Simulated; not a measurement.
## How a calculation on Ca3Zr (P1, 4 atoms in the cell) responds to its settings

```
Ca3Zr
1.0
   -2.51356     2.51356     5.59880
    2.51356    -2.51356     5.59880
    2.51356     2.51356    -5.59880
Ca Zr
3 1
Direct
  0.51410   0.50084   0.00886
  0.73800   0.24891   0.48288
  0.24895   0.75511   0.51004
  0.99894   0.99514   0.99822
```

Base run A: the program with PBE, self-consistent single point.

Its settings: kpoints.mp_grid.grid = 6 6 8; kpoints.mp_grid.shift = 0.5 0.5 0.5; hamiltonian.xc = pbe; hamiltonian.pseudopotentials = {kind: paw} (the program's default PAW files); scf.occupations.method = cold; scf.occupations.width = 0.05 eV.

The starting cell was generated: these elements placed on a structure prototype, without a prior relaxation; it need not be a known phase or ordering of this composition. Its atoms were displaced at random. The program's pressure includes its estimate of the finite-basis (Pulay) stress.

ΔF is the free energy per atom less that of run A. 

Run A gave: pressure (GPa) -0.92; largest force (eV/Å) 0.277; TS (meV/atom) -0.3.

Runs:
- B: scf.occupations.width = 0.002 eV
- C: scf.occupations.width = 0.01 eV
- D: scf.occupations.width = 0.025 eV
- E: scf.occupations.width = 0.1 eV
- F: scf.occupations.width = 0.15 eV
- G: scf.occupations.width = 0.2 eV
- H: scf.occupations.width = 0.3 eV
- I: scf.occupations.width = 0.5 eV
- J: scf.occupations.width = 0.8 eV

**Question.** What does run H change against A?

**Answer.** The free energy falls by 14.3 meV/atom, the pressure goes from -0.92 to -0.72 GPa and the largest force goes from 0.277 to 0.289 eV/Å.

**Question.** What does run I change against A?

**Answer.** The free energy goes down by 39.9 meV/atom, the pressure goes from -0.92 to -0.59 GPa and the largest force goes from 0.277 to 0.298 eV/Å.

| run | ΔF (meV/atom) | pressure (GPa) | largest force (eV/Å) | TS (meV/atom) |
|---|---|---|---|---|
| A | 0.00 | -0.92 | 0.277 | -0.3 |
| B | -0.24 | -0.92 | 0.276 | 0.0 |
| C | -0.25 | -0.92 | 0.276 | 0.0 |
| D | -0.16 | -0.92 | 0.276 | -0.2 |
| E | 0.08 | -0.89 | 0.279 | 0.9 |
| F | -1.28 | -0.85 | 0.281 | 6.8 |
| G | -4.4 | -0.80 | 0.283 | 15.5 |
| H | -14.3 | -0.72 | 0.289 | 34.7 |
| I | -39.9 | -0.59 | 0.298 | 67.2 |
| J | -84.6 | -0.35 | 0.304 | 137.0 |

Keys are those of the program.
